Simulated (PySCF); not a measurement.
Gas-phase reaction: 3 BF3 + 2 BO + 2 BH = 2 BF2OH + 5 BF

Energies from PySCF, thermal terms from the rigid-rotor harmonic-oscillator model, ideal gas at 1 bar. † marks an energy on the PBE0/def2-TZVP geometry and frequencies. MP2 and CCSD(T) freeze the core. Open shells (unrestricted): BO (multiplicity 2); the rest are closed-shell singlets. B3LYP is the form with VWN-RPA correlation. BF2OH: computed as isolated molecules; such fragments, hydroxides, amides, oligomers or adducts are transient or little studied in the gas. MP2 isn't extrapolated to the basis-set limit. CCSD(T) isn't extrapolated to the basis-set limit.

MP2/def2-TZVPP† gives ΔH°(298 K) = -190 kJ.

Question: What do B3LYP/def2-TZVP†, LDA/def2-TZVP†, CCSD(T)/def2-SVP† give?

Answer: B3LYP/def2-TZVP†: -208 kJ; LDA/def2-TZVP†: -239 kJ; CCSD(T)/def2-SVP†: -171 kJ. For scale, ΔH°(298 K) is -190 kJ at this level, -280 kJ at ωB97M-V/def2-TZVP†, and runs from -280 to 100 kJ over the 20 levels computed.
